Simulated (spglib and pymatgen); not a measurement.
Film: Gd3Al, Pm-3m (No. 221), a = b = c = 4.8077 Å, α = β = γ = 90.00°.

Substrate: ZnO, P6₃mc (No. 186), a = b = 3.2373 Å, c = 5.2221 Å, α = β = 90.00°, γ = 120.00°; face (100).

Q: How well do low-index faces of Gd3Al match ZnO (100)? Give a small common cell within about 3 % in length and 1 % in angle.

A: This is not unique; one that fits is lattice matching after Zur and McGill, cells up to 250 Å², about 3 % in length and 1 % in angle, strain as put on the film; geometry alone, chemistry at the interface ignored.

```tsv
film face	film meshes	substrate meshes	area (Å²)	side 1 (Å)	side 2 (Å)	angle (°)	strain 1 (%)	strain 2 (%)
(001)	none	–	–	–	–	–	–	–
(110)	6	12	202.9	9.71	20.89	90.0	+1.0	+2.4
(111)	none	–	–	–	–	–	–	–
(211)	2	7	118.3	10.93	11.03	79.0	+1.7	+2.6
```

ZnO: The structure is the DFT-relaxed one (GGA, GGA+U or r2SCAN) of Materials Project entry mp-2133.

The structure is the DFT-relaxed one (GGA, GGA+U or r2SCAN) of Materials Project entry mp-1184417. Analysis: spglib and pymatgen, 0.01 Å.
